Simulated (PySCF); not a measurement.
Gas-phase reaction: SiF2(OH)2 + 2 SiF2 + 4 NH ⇌ 2 N2O + 3 SiH2F2

Method: PySCF energies plus ideal-gas RRHO corrections (1 bar). † marks an energy on the PBE0/def2-TZVP geometry and frequencies; other levels use their own. CCSD(T) freezes the core. 6-31G* has spherical d functions here. Open shells (unrestricted): NH (multiplicity 3); the rest are closed-shell singlets. B3LYP is the form with VWN-RPA correlation. No R ln 2 is added for the mirror-image form of SiF2(OH)2. SiF2(OH)2: computed as isolated molecules; such fragments, hydroxides, amides, oligomers or adducts are transient or little studied in the gas. CCSD(T) isn't extrapolated to the basis-set limit; its ΔH°(298 K) is -852.8 kJ in def2-SVP and -807.4 kJ in def2-TZVPP. The harmonic model lacks anharmonicity and excited electronic states, which grow with temperature; levels with a mode under 35 cm⁻¹ are left out. Internal rotation in SiF2(OH)2 is treated as a harmonic vibration of one conformer, which makes the entropy rough.

```
level              ΔE electronic, kJ  ΔH°(298 K), kJ  ΔS°(298 K), J/K  ΔG°(2500 K), kJ
-----------------  -----------------  --------------  ---------------  ---------------
B3LYP/6-31G*                    -939            -910             -339              -20
B3LYP/def2-TZVP†                -888            -863             -338               22
BLYP/def2-TZVP†                 -971            -946             -338              -62
CCSD(T)/def2-SVP†               -878            -853             -338               32
HF/6-31G*                       -207            -174             -343              740
HF/def2-TZVP†                   -175            -150             -338              735
PBE/def2-TZVP†                 -1049           -1024             -338             -140
PBE0/def2-QZVP†                 -882            -857             -338               27
PBE0/def2-SVP†                  -970            -945             -338              -60
LDA/def2-TZVP†                 -1262           -1237             -338             -353
```
ΔH° is lowest at LDA/def2-TZVP† and highest at HF/def2-TZVP†. No reference value is set beside these.
